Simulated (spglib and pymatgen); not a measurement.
Simulated powder pattern, Cu Kα, λ = 1.54184 Å (kinematic, ideal powder, no thermal factors, no anomalous dispersion; the 14 strongest lines at most, above 1 %, up to 2θ = 90°):

| 2θ (°) | I/Imax (%) |
|---|---|
| 21.95 | 9.1 |
| 26.03 | 28 |
| 30.15 | 11 |
| 31.75 | 17 |
| 32.26 | 12 |
| 33.31 | 100 |
| 38.48 | 14 |
| 41.53 | 37 |
| 45.90 | 16 |
| 49.67 | 9.4 |
| 53.54 | 11 |
| 60.18 | 12 |
| 63.60 | 12 |
| 70.55 | 22 |

**Question.** Which structure gives this pattern?
A. Pr2CdSb4, P-4m2 (No. 115), a = b = 4.3491 Å, c = 11.0995 Å, α = β = γ = 90.00°
B. PrNdSb4, C2/m (No. 12), a = 6.1395 Å, b = 6.2941 Å, c = 18.6362 Å, α = γ = 90.00°, β = 90.15°
C. Pr2Sb4Ir3, Pnma (No. 62), a = 16.3432 Å, b = 4.6005 Å, c = 11.0916 Å, α = β = γ = 90.00°
D. Pr5CoSb2, Pnma (No. 62), a = 12.6405 Å, b = 9.2335 Å, c = 8.2373 Å, α = β = γ = 90.00°

**Answer.** A, Pr2CdSb4, P-4m2 (No. 115), a = b = 4.3491 Å, c = 11.0995 Å, α = β = γ = 90.00°

Other candidates: Pr5CoSb2, DFT-relaxed, Materials Project mp-1209631; Pr2Sb4Ir3, DFT-relaxed, Materials Project mp-1202719; PrNdSb4, DFT-relaxed, Materials Project mp-1219753.

Structure: Materials Project mp-1219919, relaxed with DFT. Analysis: spglib and pymatgen, 0.01 Å.
